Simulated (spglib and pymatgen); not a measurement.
## Sr2FeO3 in Immm

Space group Immm (No. 71); a = 3.559 Å, b = 3.917 Å, c = 12.882 Å, α = 90.00°, β = 90.00°, γ = 90.00°

| atom | site | symmetry | x | y | z |
|---|---|---|---|---|---|
| Sr | 4i | mm2 | 0.0000 | 0.0000 | 0.3514 |
| Fe | 2a | mmm | 0.0000 | 0.0000 | 0.0000 |
| O | 2d | mmm | 0.0000 | 0.5000 | 0.0000 |
| O | 4i | mm2 | 0.0000 | 0.0000 | 0.1562 |

Question: Expand the sites to the full conventional cell.

Answer: 12 atoms, in fractional coordinates:

```
atom       x       y       z
----  ------  ------  ------
Sr    0.0000  0.0000  0.3514
Sr    0.0000  0.0000  0.6486
Sr    0.5000  0.5000  0.1486
Sr    0.5000  0.5000  0.8514
Fe    0.0000  0.0000  0.0000
Fe    0.5000  0.5000  0.5000
O     0.0000  0.5000  0.0000
O     0.5000  0.0000  0.5000
O     0.0000  0.0000  0.1562
O     0.0000  0.0000  0.8438
O     0.5000  0.5000  0.3438
O     0.5000  0.5000  0.6562
```

Coordinates from mp-1071505 of the Materials Project (computed, not measured). By spglib and pymatgen, symprec 0.01 Å.
